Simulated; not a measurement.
**The 2H-VOSe monolayer between two gates**

Aim: charge, voltage and capacitance of the 2H-VOSe monolayer in a field-effect set-up.

Main program and level: unnamed code; plane-wave DFT, PBE-D3(BJ), built-in PAW.

**1. The structure**

The cell holds 3 atoms: 1 Se, 1 V and 1 O. Cell: a = 3.073 Å, b = 3.073 Å, c = 36.838 Å, α = 90.0°, β = 90.0°, γ = 120.0°. Vacuum lies along c.

**2. Relaxation**

The starting cell is a guess, so the in-plane lattice and the atoms are relaxed first, with the slab cut off from its images along the normal.

input.yaml

```yaml
crystal:
  lattice:
    - [3.072714, 0.0, 0.0]
    - [-1.536357, 2.6610483826, 0.0]
    - [0.0, 0.0, 36.837814808]
  atoms:
    - { symbol: Se, position: [0.3333333333, 0.6666666667, 0.4601250125] }
    - { symbol: V, position: [0.0, 0.0, 0.51161106], spin: 1.0 }
    - { symbol: O, position: [0.3333333333, 0.6666666667, 0.5398749875] }
  periodic: [true, true, false]
magnetization:
  spin_polarized: true
kpoints:
  mp_grid: { grid: [12, 12, 1] }
hamiltonian:
  xc: pbe
  dispersion: d3bj
scf:
  occupations: { method: fermi_dirac, width: 0.05 }
  convergence: { dr2_threshold: 1.0e-09 }
relax:
  f_tol: 0.004
  max_steps: 90
  cell: {}
output:
  write_potential: true
  write_density: true
  volumetric_format: npy
```

Started as:

```console
$ dft run input.yaml --threads 4 --pin off --max-ram 6144MiB --backend cpu --events-out ev --progress --plain --runs-dir out
```

Numbers of over 12 decimals in the logs are rounded to 6 here.

Output:

```text
Warning: relax.cell: scf.convergence.dr2_threshold = 1e-9 eV is looser than the 1.79225332134e-10 eV advised for a relaxation that steers and ends on the stress (1e-10 eV for each atom of the cell: 3, times the square of relax.cell.stress_2d_tol = 0.05 N/m over 12.9 Å (the atoms' height at the walk's start and 5 Å past either face), 3.865e-2 GPa, over a crystal's default 0.05). What an SCF threshold leaves in a stress goes as its square root, and in the free energy as the threshold itself, and one threshold admits the most on a small cell: [figures from the program's tests cut] Set scf.convergence.dr2_threshold to 1.79225332134e-10 eV or tighter. [rest of the remark cut]
Engine: dft, aarch64-unknown-linux-gnu
Pseudopotentials: kind: paw
Pseudopotential: Se, paw, valence charge 16, recommended cutoff 420 eV (normal), Se.paw
Pseudopotential: V, paw, valence charge 13, recommended cutoff 420 eV (normal), V.paw
Pseudopotential: O, paw, valence charge 6, recommended cutoff 420 eV (normal), O.paw
Functional definition: PBE
  parameter kappa = 0.804
  parameter beta = 0.066725
  exchange = pbe_x(kappa = kappa, mu = beta*pi^2/3)
  correlation = pbe_c(beta = beta)
Crystal: 3 atoms, lattice volume = 301.210 Å³
Basis set: ecut = 420 eV, 5859 PW (Γ), exchange–correlation on 48×48×500 points (8 copies of the dense FFT grid, shifted against one another)
Bands: 22, of which v1, the nominal top of the filled ones, is band 18 counted from 1 (17 counted from 0)
Symmetry: 6 space group operations
Space group: P3m1 (ITA 156), of the structure as read, at distance tolerance 6.7e-5 Å
Magnetic group: BNS 156.49 (UNI 1279), of the structure as read, at distance tolerance 6.7e-5 Å
k-points: 19 of 144 (time reversal used)
Non-local potential: Se, projectors of the file, l = 0: 2, l = 1: 2, l = 2: 3, l = 3: 1
Non-local potential: V, projectors of the file, l = 0: 3, l = 1: 2, l = 2: 3, l = 3: 1
Non-local potential: O, projectors of the file, l = 0: 2, l = 1: 2, l = 2: 1
PAW form: soft (Blöchl's): semilocal exchange-correlation on the pseudo side does not see the compensation charge
PAW one-centre angular grid: Se, 590 points (default); XC on 64 Gauss nodes
PAW one-centre angular grid: V, 590 points (default); XC on 64 Gauss nodes
PAW one-centre angular grid: O, 110 points (default); XC on 64 Gauss nodes
Initial density: superposition of atomic densities (neutral atoms: chi_scale 0, normalization atom)
Starting moments: Σ|m| = 1 μB on 1 of 3 sites
Initial wavefunctions: pseudopotential atomic-orbital guess
Functional: x = pbe(κ = 0.804, μ = 0.219515), c = pbe(β = 0.066725)
SCF iter   1: F=—  HF=-8953.247543 eV  |F-HF|=—  |Δ(HF+E_count)|=         —  Δρ=2.58e-2 (↑2.58e-2 ↓2.36e-2)  dr2=1.22e1  dr2_m=2.58e-2  M=0.934 μB ∫|m|=1.023 μB  β_m=0.30  ethr=3.10e-3  ⟨swp⟩=13.4  Hψ=6028  notcnv=0
Mixer restart at iter 1: flushing history
preconditioner: auto → LDOS  [metal: Δε(μ)=0.102 eV  Ē_g=7.361 eV  σ=0.050 eV  W_gap=0.40  n_scr=22 (ndim 8)  ℏωp=8.3 eV  f_vac=0.816  D(μ)=1.72/eV (n_scr^D=10)]
spin=Collinear: LDOS preconditioning applied to the charge; magnetization (m = ρ↑ − ρ↓) channel mixes plain (no charge-response kernel on spin).
SCF iter   2: F=—  HF=-8951.435674 eV  |F-HF|=—  |Δ(HF+E_count)|=    1.81e0  Δρ=1.38e-2 (↑1.38e-2 ↓1.25e-2)  dr2=3.33e0  dr2_m=1.38e-2  M=0.890 μB ∫|m|=1.052 μB  β_m=0.44  ethr=3.10e-3  ⟨swp⟩=3.2  Hψ=1962  notcnv=0
SCF iter   3: F=—  HF=-8950.787075 eV  |F-HF|=—  |Δ(HF+E_count)|=   6.49e-1  Δρ=3.10e-3 (↑2.56e-3 ↓3.10e-3)  dr2=3.99e-2  dr2_m=2.69e-3  M=0.829 μB ∫|m|=1.054 μB  β_m=0.46  ethr=3.10e-3  ⟨swp⟩=2.9  Hψ=1855  notcnv=0
SCF iter   4: F=—  HF=-8950.813838 eV  |F-HF|=—  |Δ(HF+E_count)|=         —  Δρ=1.96e-3 (↑1.77e-3 ↓1.96e-3)  dr2=1.05e-2  dr2_m=4.58e-3  M=0.795 μB ∫|m|=0.989 μB  β_m=0.46  ethr=1.14e-4  ⟨swp⟩=3.3  Hψ=2073  notcnv=0
SCF iter   5: F=—  HF=-8950.819118 eV  |F-HF|=—  |Δ(HF+E_count)|=         —  Δρ=9.62e-4 (↑8.52e-4 ↓9.62e-4)  dr2=3.75e-3  dr2_m=1.17e-3  M=0.801 μB ∫|m|=0.999 μB  β_m=0.46  ethr=3.01e-5  ⟨swp⟩=2.9  Hψ=1479  notcnv=0
SCF iter   6: F=—  HF=-8950.822020 eV  |F-HF|=—  |Δ(HF+E_count)|=   2.90e-3  Δρ=5.74e-4 (↑4.55e-4 ↓5.74e-4)  dr2=7.16e-4  dr2_m=4.26e-4  M=0.802 μB ∫|m|=1.001 μB  β_m=0.66  ethr=1.07e-5  ⟨swp⟩=2.4  Hψ=1161  notcnv=0
SCF iter   7: F=—  HF=-8950.823557 eV  |F-HF|=—  |Δ(HF+E_count)|=   1.54e-3  Δρ=1.61e-4 (↑1.61e-4 ↓1.49e-4)  dr2=3.28e-4  dr2_m=2.99e-5  M=0.808 μB ∫|m|=1.009 μB  β_m=0.63  ethr=2.05e-6  ⟨swp⟩=3.0  Hψ=1456  notcnv=0
SCF iter   8: F=—  HF=-8950.823676 eV  |F-HF|=—  |Δ(HF+E_count)|=   1.20e-4  Δρ=7.17e-5 (↑7.17e-5 ↓6.32e-5)  dr2=1.29e-5  dr2_m=1.07e-5  M=0.809 μB ∫|m|=1.010 μB  β_m=0.82  ethr=9.38e-7  ⟨swp⟩=2.5  Hψ=1255  notcnv=0
SCF iter   9: F=—  HF=-8950.823697 eV  |F-HF|=—  |Δ(HF+E_count)|=   2.13e-5  Δρ=3.35e-5 (↑3.35e-5 ↓2.13e-5)  dr2=5.36e-6  dr2_m=1.52e-6  M=0.812 μB ∫|m|=1.013 μB  β_m=0.79  ethr=3.69e-8  ⟨swp⟩=3.6  Hψ=1978  notcnv=0
SCF iter  10: F=—  HF=-8950.823696 eV  |F-HF|=—  |Δ(HF+E_count)|=   1.20e-6  Δρ=1.07e-5 (↑7.47e-6 ↓1.07e-5)  dr2=7.51e-7  dr2_m=6.98e-8  M=0.812 μB ∫|m|=1.013 μB  β_m=0.76  ethr=1.53e-8  ⟨swp⟩=3.2  Hψ=1667  notcnv=0
SCF iter  11: F=—  HF=-8950.823697 eV  |F-HF|=—  |Δ(HF+E_count)|=   4.01e-7  Δρ=2.61e-6 (↑1.52e-6 ↓2.61e-6)  dr2=1.23e-7  dr2_m=5.52e-9  M=0.812 μB ∫|m|=1.014 μB  β_m=0.76  ethr=2.15e-9  ⟨swp⟩=3.2  Hψ=1665  notcnv=0
SCF iter  12: F=—  HF=-8950.823697 eV  |F-HF|=—  |Δ(HF+E_count)|=   1.26e-7  Δρ=6.11e-7 (↑6.11e-7 ↓5.22e-7)  dr2=1.46e-9  dr2_m=4.42e-10  M=0.812 μB ∫|m|=1.014 μB  β_m=0.76  ethr=3.50e-10  ⟨swp⟩=3.3  Hψ=1451  notcnv=0
SCF iter  13: F=—  HF=-8950.823697 eV  |F-HF|=—  |Δ(HF+E_count)|=   3.61e-8  Δρ=2.42e-7 (↑2.16e-7 ↓2.42e-7)  dr2=5.09e-10  dr2_m=1.01e-10  M=0.812 μB ∫|m|=1.014 μB  β_m=0.85  ethr=4.18e-12  ⟨swp⟩=4.1  Hψ=2121  notcnv=0
SCF iter  14: F=-8950.823697 eV  HF=-8950.823697 eV  |F-HF|=7.88e-10  |Δ(HF+E_count)|=   1.20e-8  Δρ=8.82e-8 (↑8.82e-8 ↓7.85e-8)  dr2=7.01e-11  dr2_m=5.32e-12  M=0.812 μB ∫|m|=1.014 μB  ethr=1.46e-12  ⟨swp⟩=7.6  Hψ=5485  notcnv=0
SCF 1 converged in 14 iterations: F = -8950.823697 eV  dr2 = 7.01e-11
  greatest PAW one-centre occupation: 1.000 electrons in one spin orbital (limit 2), on the Se atom at site 0 (counted from 0), in its partial waves of l = 2
relax step   1: F+E_penalty+E_count = -8950.82369678 eV  Δ(F+E_penalty+E_count) = +0.000e0 eV  max|allowed force component| = 2.294e0 eV/Å  Δτ_max = 0.0000 Å  P = -6.309 N/m  Ω = 301.210 Å³  fix = [c, alpha, beta]  reactions: c -0.000 N/m  (14 SCF iters, accepted)
Crystal: 3 atoms, lattice volume = 301.719 Å³
[...]
SCF iter  11: F=-8951.158077 eV  HF=-8951.158077 eV  |F-HF|=5.29e-9  |Δ(HF+E_count)|=   2.08e-8  Δρ=1.56e-7 (↑1.02e-7 ↓1.56e-7)  dr2=2.03e-10  dr2_m=2.18e-11  M=0.671 μB ∫|m|=0.782 μB  ethr=2.86e-12  ⟨swp⟩=9.3  Hψ=6401  notcnv=0
SCF 3 converged in 11 iterations: F = -8951.158077 eV  dr2 = 2.03e-10
relax step   3: F+E_penalty+E_count = -8951.15807734 eV  Δ(F+E_penalty+E_count) = -1.150e-1 eV  max|allowed force component| = 2.402e-1 eV/Å  Δτ_max = 0.0881 Å  P = -1.018 N/m  Ω = 291.187 Å³  energy of the carried Pulay correction = +2.877e-3 eV  fix = [c, alpha, beta]  reactions: c -0.000 N/m  (11 SCF iters, accepted)
[...]
relax step   4: F+E_penalty+E_count = -8951.16234790 eV  Δ(F+E_penalty+E_count) = -4.271e-3 eV  max|allowed force component| = 1.005e-2 eV/Å  Δτ_max = 0.0086 Å  P = +0.089 N/m  Ω = 288.725 Å³  energy of the carried Pulay correction = +3.599e-3 eV  fix = [c, alpha, beta]  reactions: c +0.000 N/m  (10 SCF iters, accepted)
[...]
relax step   5: F+E_penalty+E_count = -8951.16229307 eV  Δ(F+E_penalty+E_count) = +5.483e-5 eV  max|allowed force component| = 1.599e-3 eV/Å  Δτ_max = 0.0009 Å  P = +0.003 N/m  Ω = 289.008 Å³  energy of the carried Pulay correction = +3.516e-3 eV  fix = [c, alpha, beta]  reactions: c +0.000 N/m  (7 SCF iters, accepted)
[...]
relax step   6: F+E_penalty+E_count = -8951.15954679 eV  Δ(F+E_penalty+E_count) = +2.746e-3 eV  max|allowed force component| = 2.105e-3 eV/Å  Δτ_max = 0.0000 Å  P = -0.067 N/m  Ω = 289.008 Å³  fix = [c, alpha, beta]  reactions: c -0.000 N/m  stress off target by 6.66e-2 N/m on what of the cell is left free  SCF on the basis re-selected at this cell (its energy is not comparable with the rows above)  (7 SCF iters)
[...]
relax step   7: F+E_penalty+E_count = -8951.15961411 eV  Δ(F+E_penalty+E_count) = -6.732e-5 eV  max|allowed force component| = 1.295e-3 eV/Å  Δτ_max = 0.0002 Å  P = -0.001 N/m  Ω = 288.816 Å³  energy of the carried Pulay correction = +5.654e-5 eV  fix = [c, alpha, beta]  reactions: c -0.000 N/m  (7 SCF iters, accepted)
iter 1 solved again at ethr=7.81e-8 eV; its pass at ethr=3.10e-3 eV (dr2=2.73e-5 eV) is discarded
SCF iter   1: F=—  HF=-8951.159575 eV  |F-HF|=—  |Δ(HF+E_count)|=         —  Δρ=1.03e-6 (↑1.03e-6 ↓9.70e-7)  dr2=7.22e-9  dr2_m=3.11e-11  M=0.638 μB ∫|m|=0.736 μB  β_m=0.65  ethr=7.81e-8  ⟨swp⟩=6.4  Hψ=9971  notcnv=0
eigensolver tolerance schedule: the retry pair's looser diagonalisation over-reported the residual by 3783.75 of it (diagonalisation noise at 0.11 of the residual, at the tolerance the schedule requests for it); recorded, not acted on — ethr = c·dr2/N_el stays at c = 1.0e-1
preconditioner: auto → LDOS  [metal: Δε(μ)=0.043 eV  Ē_g=8.619 eV  σ=0.050 eV  W_gap=0.21  n_scr=18 (ndim 8)  ℏωp=9.0 eV  f_vac=0.830  D(μ)=2.08/eV (n_scr^D=12)]
spin=Collinear: LDOS preconditioning applied to the charge; magnetization (m = ρ↑ − ρ↓) channel mixes plain (no charge-response kernel on spin).
SCF iter   2: F=—  HF=-8951.159553 eV  |F-HF|=—  |Δ(HF+E_count)|=   2.19e-5  Δρ=5.33e-7 (↑5.33e-7 ↓5.22e-7)  dr2=7.29e-9  dr2_m=9.97e-12  M=0.638 μB ∫|m|=0.736 μB  β_m=0.37  ethr=2.06e-11  ⟨swp⟩=5.1  Hψ=2619  notcnv=0
SCF iter   3: F=—  HF=-8951.159553 eV  |F-HF|=—  |Δ(HF+E_count)|=   5.00e-9  Δρ=3.95e-7 (↑3.95e-7 ↓3.61e-7)  dr2=9.82e-10  dr2_m=1.19e-11  M=0.638 μB ∫|m|=0.736 μB  β_m=0.69  ethr=2.06e-11  ⟨swp⟩=2.3  Hψ=1018  notcnv=0
SCF iter   4: F=-8951.159553 eV  HF=-8951.159553 eV  |F-HF|=1.81e-9  |Δ(HF+E_count)|=  5.28e-10  Δρ=1.11e-7 (↑1.11e-7 ↓1.00e-7)  dr2=1.46e-10  dr2_m=1.29e-12  M=0.638 μB ∫|m|=0.736 μB  ethr=2.81e-12  ⟨swp⟩=11.3  Hψ=6751  notcnv=0
SCF 8 converged in 4 iterations: F = -8951.159553 eV  dr2 = 1.46e-10
relax step   8: F+E_penalty+E_count = -8951.15955280 eV  Δ(F+E_penalty+E_count) = +6.131e-5 eV  max|allowed force component| = 1.278e-3 eV/Å  Δτ_max = 0.0000 Å  P = -0.002 N/m  Ω = 288.816 Å³  fix = [c, alpha, beta]  reactions: c -0.000 N/m  stress off target by 2.19e-3 N/m on what of the cell is left free  SCF on the basis re-selected at this cell (its energy is not comparable with the rows above)  (4 SCF iters)
basis re-selected at this cell: Δ(F+E_penalty+E_count) = +6.131e-5 eV, ΔP = -0.001 N/m vs the last step (what re-selecting the basis moved, of the pressure what is left beyond the Pulay correction that the steps carried, after the strain that the cell walked since its last selection, with what the two solves' SCF thresholds leave and, on support functions, any second-order correction that the steps lacked; it is no m [...]
WARN: The output density's exchange-correlation potential varies sharply where the density is thin. Do not read a vacuum level from v_tot or v_xc, or from such a field of the output density. On a cell that repeats whose density bears no net charge and no dipole along the vacuum's axis use v_es (v_loc + v_h of the components); under efield.dipole_correction with no amplitude use v_es + v_field, which holds any externa [...]
SCF converged after 4 iterations
Magnetization: 0.6380 μB (17.8190 up, 17.1810 down)
Absolute magnetization: 0.7342 μB (∫|ρ↑−ρ↓|, with the PAW one-centre terms)
Spin contamination: 0.0087 ħ² per cell (⟨S²⟩ above its minimum at these occupations)
Per-site moments (μB) at R_I (Å): [(-0.033904, 1.028617), (0.423787, 0.808085), (0.052945, 0.808085)]
Free energy (F): -8951.159553 eV
Harris-Foulkes:  -8951.159553 eV  (|F-HF|=1.81e-9)
Internal energy: -8951.142851 eV  (E = F + TS)
E sigma→0 (E₀):  -8951.151202 eV
Entropy (-TS):   -0.016701 eV (-5.567 meV/atom)
Fermi energy:    -5.264361 eV
--- Per-component energies (eV) ---
  E_band       = -1140.812728
  E_kinetic    = 630.209178
  E_local      = -114613.105295  (includes V_loc(G=0)·N_el)
  E_nonlocal   = -594.399789
  E_hartree    = 56903.799099
  E_xc         = -308.950965
  E_vxc        = -358.367807  (∫ρ·V_xc dr)
  E_paw        = -3180.940922  (= ΣΔE_a)
  E_vpaw       = -12.750105  (= ΣTr[D̂ρ^β])
  E_aug_tail   = 0.002146  (compensation charges beyond the density's cutoff)
  E_ewald      = 52212.959785
  E_disp       = -0.716087  (pairwise vdW)
  E_smearing   = -0.016701  (= −TS)
  E_closure    = -0.000000  (closes the sum)
  Σ components = -8951.159553   (vs F -8951.159553, Δ=0.00e0)
--- Forces (eV/Å), atoms counted from 1 ---
  atom   1  Se     0.00000000    -0.00000000     0.00064866
  atom   2  V      0.00000000    -0.00000000    -0.00127770
  atom   3  O      0.00000000    -0.00000000     0.00062944
  max |Σ_I F_I| component: 4.03e-7 eV/Å
--- 2D stress c σ (N/m, compression-positive) ---
       -0.002191       0.000000      -0.000000
        0.000000      -0.002191       0.000000
       -0.000000       0.000000      -0.000000
  P = ½ c Tr σ = -0.0022 N/m
--- Band table (eV; the first three rows and the last of 38) ---
  k-point 0 ↑: bands = [... 14 lower, -8.7327, -6.0259, -6.0259, -4.4217, -2.9629, -2.9629, -2.0815, -2.0815]
  k-point 1 ↑: bands = [... 14 lower, -8.6197, -6.2382, -6.1016, -4.5300, -3.0918, -2.9391, -2.6413, -2.2035]
  k-point 2 ↑: bands = [... 14 lower, -8.3604, -6.9971, -6.2671, -4.9266, -3.7441, -3.0495, -2.9487, -2.3402]
  k-point 18 ↓: bands = [... 14 lower, -9.8504, -9.5148, -7.1316, -5.4282, -4.1718, -3.2494, -2.5675, -2.4184]
  the weakly bound empty levels are not read free of the cell's end (no_gap_told)
--- Relaxed structure (6 steps of the walk, 6 accepted, 2 SCFs on fresh bases) ---
  F+E_penalty+E_count = -8951.15955280 eV   max|allowed force component| = 1.278e-3 eV/Å   (the final SCF, on the basis selected at the relaxed cell)
  cell:  # Å, volume = 288.8158 Å³
    - [3.008834, 0.0, 0]
    - [-1.504417, 2.605727, 0]
    - [0, 0, 36.837814808]
  atoms:
    - { symbol: Se, position: [0.333333, 0.666667, 0.463301] }
    - { symbol: V, position: [3.895058719693722e-19, -3.7007434155248937e-17, 0.511864] }
    - { symbol: O, position: [0.333333, 0.666667, 0.536446] }
```

The job ended after 65 s (4 threads of Arm Neoverse V1, shared host; peak memory 0.75 GiB; 4.2 min of CPU time).

Relaxation path:

| step | energy less that of the first step (eV) | largest force component (eV/Å) | volume (Å³) |
| --- | --- | --- | --- |
| 1 | 0.0000 | 2.2944 | 301.21 |
| 2 | -0.2194 | 1.4581 | 301.72 |
| 3 | -0.3344 | 0.2402 | 291.19 |
| 4 | -0.3387 | 0.0100 | 288.72 |
| 5 | -0.3386 | 0.0016 | 289.01 |
| 6* | -0.3358 | 0.0021 | 289.01 |
| 7 | -0.3359 | 0.0013 | 288.82 |
| 8* | -0.3359 | 0.0013 | 288.82 |

Relaxation steps marked * repeat the geometry before them on a plane-wave basis chosen anew for their cell, so energy and pressure can jump there.

The run keeps the 6 symmetry operations that it works with, so distortions that break them were not tested.

| cell as run | before | after | change |
| --- | --- | --- | --- |
| a (Å) | 3.073 | 3.009 | -2.1 % |
| b (Å) | 3.073 | 3.009 | -2.1 % |

The atoms that moved most (Å, along periodic axes as changes of fractional coordinates times the final cell, across vacuum about the mean position):

| atom | dx | dy | dz | length |
| --- | --- | --- | --- | --- |
| O3 | 0.000 | 0.000 | -0.126 | 0.126 |
| Se1 | 0.000 | 0.000 | 0.117 | 0.117 |
| V2 | 0.000 | 0.000 | 0.009 | 0.009 |

The relaxed structure:

```cif
data_structure
_symmetry_space_group_name_H-M 'P 1'
_symmetry_Int_Tables_number 1
_cell_length_a 3.0088
_cell_length_b 3.0088
_cell_length_c 36.8378
_cell_angle_alpha 90.000
_cell_angle_beta 90.000
_cell_angle_gamma 120.000
_cell_volume 288.82
loop_
_atom_site_label
_atom_site_type_symbol
_atom_site_fract_x
_atom_site_fract_y
_atom_site_fract_z
_atom_site_occupancy
Se1 Se 0.33333 0.66667 0.46330 1
V2 V 0.00000 0.00000 0.51186 1
O3 O 0.33333 0.66667 0.53645 1
```

Numbers from this step:

- energy at zero smearing: -8951.1512 eV
- total moment: 0.6380 μB
- site moments: -0.03390, 0.4238, 0.05294 μB

Site moment by atom:

| atom | site moment (μB) |
| --- | --- |
| Se1 | -0.034 |
| V2 | 0.424 |
| O3 | 0.053 |

The lattice constant a goes from 3.073 to 3.009 Å.

(Continued in part 2 of 3.)

[Logs are printed without paths, hosts, clocks, repeated set-up lines and the standing remarks that a program may print on its own settings, such as how far it seeks lower states.]

[Hosts, paths, dates, database ids (printed as entryN), source tags and the programs' standing remarks are cut or masked in the printed files.]

[Maps of the electrostatic potential energy from the program leave out the sawtooth potential of an applied field or a dipole correction, so their vacuum need not be flat; planar profiles and work functions include it.]
